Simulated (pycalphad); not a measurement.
**Phase fractions of Al-7.55Sn (at.%)**

All values are pycalphad results on the COST 507 light-alloy database (1999) (1 atm), not direct measurements. The database dates from 1999; later assessments differ in places, in temperatures and in the compounds included. Amounts are mole fractions of atoms.

| T (°C) | LIQUID | FCC_A1 | BCT_A5 |
|---|---|---|---|
| 627 | 1.000 | - | - |
| 577 | 0.160 | 0.840 | - |
| 527 | 0.111 | 0.889 | - |
| 477 | 0.096 | 0.904 | - |
| 427 | 0.088 | 0.912 | - |
| 377 | 0.083 | 0.917 | - |
| 327 | 0.080 | 0.920 | - |
| 277 | 0.078 | 0.922 | - |
| 227 | - | 0.924 | 0.076 |
| 177 | - | 0.924 | 0.076 |
| 127 | - | 0.924 | 0.076 |
| 77 | - | 0.924 | 0.076 |

FCC_A1 is fcc; BCT_A5 is bct (Sn).
